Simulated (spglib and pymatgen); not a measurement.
Space group Fd-3m, origin choice 1 (No. 227); a = 10.0882 Å, b = 10.0882 Å, c = 10.0882 Å, α = 90.00°, β = 90.00°, γ = 90.00°

```tsv
atom	site	symmetry	x	y	z
Ca	32e	.3m	0.3870	0.3870	0.3870
H	16c	.-3m	0.1250	0.1250	0.1250
N	16d	.-3m	0.6250	0.6250	0.6250
```

Task: Compute the powder pattern for Cu Kα radiation (λ = 1.54184 Å).

Result: Simulated powder pattern, Cu Kα, λ = 1.54184 Å (kinematic, ideal powder, no thermal factors, no anomalous dispersion; the 30 strongest lines at most, above 1 %, up to 2θ = 90°):

```
2θ (°)  I/Imax (%)          hkl
------  ----------  -----------
15.21           34        (111)
30.70           96        (222)
35.60          100        (400)
38.91          3.0        (331)
46.79           16  (511)+(333)
51.23           57        (440)
53.76          4.7        (531)
60.91           30        (622)
63.93           16        (444)
66.15          8.6  (551)+(711)
71.89          6.3  (731)+(553)
75.37          6.3        (800)
77.44          3.7        (733)
82.87          2.2        (555)
83.55          9.3        (662)
86.24           16        (840)
88.25          3.6  (911)+(753)
```

The structure is the DFT-relaxed one (GGA, GGA+U or r2SCAN) of Materials Project entry mp-24119. Worked out with spglib and pymatgen to 0.01 Å.
